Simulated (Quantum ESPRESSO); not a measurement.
## A self-consistent single point of a (001) slab of Au (cut from a parent of space group no. 225; 4 atoms in the cell) with Quantum ESPRESSO

Method of the run: PBE, GBRV 1.5 ultrasoft (PBE) pseudopotentials (plane waves; Quantum ESPRESSO).

The input file:

```fortran
&CONTROL
 calculation = 'scf',
 prefix = 'au',
 outdir = './work',
 pseudo_dir = './',
 verbosity = 'high',
 tprnfor = .true.,
 tstress = .true.,
/
&SYSTEM
 ibrav = 0,
 nat = 4,
 ntyp = 1,
 ecutwfc = 40,
 ecutrho = 320,
 occupations = 'smearing',
 smearing = 'gauss',
 degauss = 0.0147,
/
&ELECTRONS
 conv_thr = 1.0d-10,
 mixing_beta = 0.4,
 mixing_mode = 'local-TF',
/
ATOMIC_SPECIES
Au   196.9666  au_pbe_v1.uspp.F.UPF
CELL_PARAMETERS {angstrom}
   2.9029440000     0.0000000000     0.0000000000
  -2.9029440000     2.9029440000     0.0000000000
   0.0000000000     0.0000000000    20.2569000000
ATOMIC_POSITIONS {crystal}
Au    0.0000000000    0.0000000000    0.4485190000
Au    1.0000000000    0.5000000000    0.3455610000
Au    0.0000000000    0.0000000000    0.6544390000
Au    1.0000000000    0.5000000000    0.5514810000
K_POINTS {automatic}
10 10 1  0 0 0
```

The program printed (abridged):

```
     Message from routine setup:
     using ibrav=0 with symmetry is DISCOURAGED, use correct ibrav instead
     G-vector sticks info
     --------------------
     sticks:   dense  smooth     PW     G-vecs:    dense   smooth      PW
     Sum         761     377    121               111321    39259    7047

     bravais-lattice index     =            0
     lattice parameter (alat)  =       5.4858  a.u.
     unit-cell volume          =    1151.9852 (a.u.)^3
     number of atoms/cell      =            4
     number of atomic types    =            1
     number of electrons       =        44.00
     number of Kohn-Sham states=           26
     kinetic-energy cutoff     =      40.0000  Ry
     charge density cutoff     =     320.0000  Ry
     scf convergence threshold =      1.0E-10
     mixing beta               =       0.4000
     number of iterations used =            8  local-TF  mixing
     Exchange-correlation= SLA  PW   PBE  PBE
                           (   1   4   3   4   0   0   0)

     crystal axes: (cart. coord. in units of alat)
               a(1) = (   1.000000   0.000000   0.000000 )
               a(2) = (  -1.000000   1.000000   0.000000 )
               a(3) = (   0.000000   0.000000   6.978054 )

     reciprocal axes: (cart. coord. in units 2 pi/alat)
               b(1) = (  1.000000  1.000000 -0.000000 )
               b(2) = (  0.000000  1.000000  0.000000 )
               b(3) = (  0.000000 -0.000000  0.143306 )

     ./au_pbe_v1.uspp.F.UPF
     Pseudo is Ultrasoft + core correction, Zval = 11.0
     Using radial grid of  985 points,  7 beta functions with:
     Q(r) pseudized with  6 coefficients,  rinner =    1.900   1.900   1.900
                                                       1.900   1.900   1.900
                                                       1.900

     atomic species   valence    mass     pseudopotential
     Au               11.00   196.96660     Au( 1.00)

   [... lines left out ...]
         3        Au     tau(   3) = (   0.0000000   0.0000000   4.5667107  )
         4        Au     tau(   4) = (   0.5000000   0.5000000   3.8482642  )

   Crystallographic axes

     site n.     atom                  positions (cryst. coord.)
         1        Au     tau(   1) = (  0.0000000  0.0000000  0.4485190  )
         2        Au     tau(   2) = (  1.0000000  0.5000000  0.3455610  )
         3        Au     tau(   3) = (  0.0000000  0.0000000  0.6544390  )
         4        Au     tau(   4) = (  1.0000000  0.5000000  0.5514810  )

     number of k points=    21  Gaussian smearing, width (Ry)=  0.0147
                       cart. coord. in units 2pi/alat
        k(    1) = (   0.0000000   0.0000000   0.0000000), wk =   0.0200000
        k(    2) = (   0.0000000   0.1000000   0.0000000), wk =   0.0800000
        k(    3) = (   0.0000000   0.2000000   0.0000000), wk =   0.0800000
   [... 18 lines left out ...]

     Dense  grid:   111321 G-vectors     FFT dimensions: (  32,  48, 225)

     Smooth grid:    39259 G-vectors     FFT dimensions: (  24,  32, 160)

     Initial potential from superposition of free atoms

     starting charge      43.9995, renormalised to      44.0000

     negative rho (up, down):  2.234E-05 0.000E+00
     Self-consistent Calculation

     iteration #  1     ecut=    40.00 Ry     beta= 0.40
     Davidson diagonalization with overlap

---- Real-time Memory Report at c_bands before calling an iterative solver
           685 MiB given to the printing process from OS
           111 MiB allocation reported by mallinfo(arena+hblkhd)
------------------
     ethr =  1.00E-02,  avg # of iterations =  2.7

     Threshold (ethr) on eigenvalues was too large:
     Diagonalizing with lowered threshold

     Davidson diagonalization with overlap

---- Real-time Memory Report at c_bands before calling an iterative solver
           740 MiB given to the printing process from OS
           123 MiB allocation reported by mallinfo(arena+hblkhd)
------------------
     ethr =  5.27E-04,  avg # of iterations =  1.8

     negative rho (up, down):  1.821E-03 0.000E+00

     total energy              =    -459.89577567 Ry
     estimated scf accuracy    <       0.25898336 Ry

     iteration #  2     ecut=    40.00 Ry     beta= 0.40
     Davidson diagonalization with overlap

   [... lines left out ...]
     estimated scf accuracy    <       0.00192308 Ry

   [... 14 blocks of this kind left out ...]

     iteration # 18     ecut=    40.00 Ry     beta= 0.40
     Davidson diagonalization with overlap

---- Real-time Memory Report at c_bands before calling an iterative solver
           755 MiB given to the printing process from OS
           136 MiB allocation reported by mallinfo(arena+hblkhd)
------------------
     ethr =  4.15E-13,  avg # of iterations =  5.9

     negative rho (up, down):  4.408E-05 0.000E+00

     total energy              =    -459.88525379 Ry
     estimated scf accuracy    <          1.2E-09 Ry

     iteration # 19     ecut=    40.00 Ry     beta= 0.40
     Davidson diagonalization with overlap

---- Real-time Memory Report at c_bands before calling an iterative solver
           755 MiB given to the printing process from OS
           136 MiB allocation reported by mallinfo(arena+hblkhd)
------------------
     ethr =  4.15E-13,  avg # of iterations =  5.0

     negative rho (up, down):  4.394E-05 0.000E+00
     End of self-consistent calculation

          k = 0.0000 0.0000 0.0000 (  4973 PWs)   bands (ev):

    -5.7936  -4.2951  -3.3062  -3.1193  -3.0270  -2.4889  -1.8115  -1.5062
    -1.0314  -1.0314  -0.3683  -0.2011  -0.2011  -0.2004   0.1851   0.2634
     0.6792   0.7661   0.7661   1.1542   1.2505   1.3512   1.3512   2.6641
     4.4441   7.4587

     occupation numbers
     1.0000   1.0000   1.0000   1.0000   1.0000   1.0000   1.0000   1.0000
     1.0000   1.0000   1.0000   1.0000   1.0000   1.0000   1.0000   1.0000
     1.0000   1.0000   1.0000   1.0000   1.0000   1.0000   1.0000   0.9997
     0.0000   0.0000

          k = 0.0000 0.1000 0.0000 (  4969 PWs)   bands (ev):

    -5.5774  -4.1149  -3.1714  -2.9827  -2.8739  -2.3705  -1.7384  -1.4063
    -1.1072  -0.9954  -0.6844  -0.3475  -0.3042  -0.0428   0.2753   0.3647
     0.3832   0.5619   0.9483   1.0056   1.1533   1.2117   1.3897   3.0592
     4.9955   7.6464

     occupation numbers
     1.0000   1.0000   1.0000   1.0000   1.0000   1.0000   1.0000   1.0000
     1.0000   1.0000   1.0000   1.0000   1.0000   1.0000   1.0000   1.0000
     1.0000   1.0000   1.0000   1.0000   1.0000   1.0000   1.0000   0.7369
     0.0000   0.0000

   [... 19 blocks of this kind left out ...]

     the Fermi energy is     3.1488 ev

!    total energy              =    -459.88525379 Ry
     estimated scf accuracy    <          5.6E-11 Ry
     smearing contrib. (-TS)   =      -0.00235315 Ry
     internal energy E=F+TS    =    -459.88290064 Ry

     The total energy is F=E-TS. E is the sum of the following terms:
     one-electron contribution =   -1789.84091977 Ry
     hartree contribution      =     930.47057173 Ry
     xc contribution           =    -248.83238513 Ry
     ewald contribution        =     648.31983253 Ry

     convergence has been achieved in  19 iterations

     negative rho (up, down):  4.394E-05 0.000E+00

     Forces acting on atoms (cartesian axes, Ry/au):

     atom    1 type  1   force =     0.00000000    0.00000000   -0.00335095
     atom    2 type  1   force =     0.00000000    0.00000000   -0.00137184
     atom    3 type  1   force =     0.00000000   -0.00000000    0.00137184
     atom    4 type  1   force =     0.00000000    0.00000000    0.00335095

     Total force =     0.005121     Total SCF correction =     0.000053

     negative rho (up, down):  4.394E-05 0.000E+00
          total   stress  (Ry/bohr**3)                   (kbar)     P=       -8.16
  -0.00009598  -0.00000000   0.00000000          -14.12       -0.00        0.00
   0.00000000  -0.00009598  -0.00000000            0.00      -14.12       -0.00
   0.00000000  -0.00000000   0.00002546            0.00       -0.00        3.75

   JOB DONE.
```

The run converged in 19 iterations.

The starting cell comes from a database of computed structures (which also holds hypothetical and non-ambient phases and stackings), without a prior relaxation at this level. The slab is cut from that crystal, and its faces are unrelaxed. Its lattice was rescaled in the plane by a random factor within 2.5 % of one.

Cost on one core of a shared machine: roughly 2 min.
